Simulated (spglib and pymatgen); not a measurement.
Simulated powder pattern, Fe Kα, λ = 1.93735 Å (kinematic, ideal powder, no thermal factors, no anomalous dispersion; the 14 strongest lines at most, above 1 %, up to 2θ = 90°):

```
2θ (°)  I/Imax (%)
------  ----------
31.01           16
44.42          100
55.16          4.6
64.64           17
73.41          6.2
81.80           36
```

Problem. Pick the candidate that matches the pattern.
A. SmZn, Pm-3m (No. 221), a = b = c = 3.6238 Å, α = β = γ = 90.00°
B. ZnS, P6₃mc (No. 186), a = b = 3.8058 Å, c = 6.2380 Å, α = β = 90.00°, γ = 120.00°
C. ZnS, F-43m (No. 216), a = b = c = 5.3874 Å, α = β = γ = 90.00°
D. ZnSe, F-43m (No. 216), a = b = c = 5.6649 Å, α = β = γ = 90.00°

Solution. A, SmZn, Pm-3m (No. 221), a = b = c = 3.6238 Å, α = β = γ = 90.00°

Other candidates: ZnSe, DFT-relaxed, Materials Project mp-1190; ZnS, DFT-relaxed, Materials Project mp-560588; ZnS, DFT-relaxed, Materials Project mp-10695.

Structure: Materials Project mp-2165, relaxed with DFT. Analysis: spglib and pymatgen, 0.01 Å.
